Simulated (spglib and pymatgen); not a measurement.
```cif
data_CdPt3
_chemical_formula_sum 'Cd1 Pt3'
_space_group_name_H-M_alt 'Pm-3m'
_space_group_IT_number 221
_space_group_name_Hall '-P 4 2 3'
_cell_length_a 4.01073
_cell_length_b 4.01073
_cell_length_c 4.01073
_cell_angle_alpha 90.000
_cell_angle_beta 90.000
_cell_angle_gamma 90.000
loop_
_atom_site_label
_atom_site_type_symbol
_atom_site_symmetry_multiplicity
_atom_site_Wyckoff_symbol
_atom_site_fract_x
_atom_site_fract_y
_atom_site_fract_z
_atom_site_occupancy
Cd1 Cd 1 a 0.00000 0.00000 0.00000 1
Pt1 Pt 3 c 0.00000 0.50000 0.50000 1
```

### Question
Which lines does a powder of this crystal give with Cu Kα radiation (λ = 1.54184 Å)?

### Answer
Simulated powder pattern, Cu Kα, λ = 1.54184 Å (kinematic, ideal powder, no thermal factors, no anomalous dispersion; the 30 strongest lines at most, above 1 %, up to 2θ = 90°):

```csv
2θ (°),I/Imax (%),hkl
22.16,3.9,(100)
31.55,3.4,(110)
38.89,100,(111)
45.22,49,(200)
50.91,2.0,(210)
56.18,1.5,(211)
65.87,32,(220)
70.43,1.1,(221)+(300)
79.21,39,(311)
83.50,12,(222)
```

Structure: Materials Project mp-866022, relaxed with DFT. (spglib and pymatgen; tolerance 0.01 Å.)
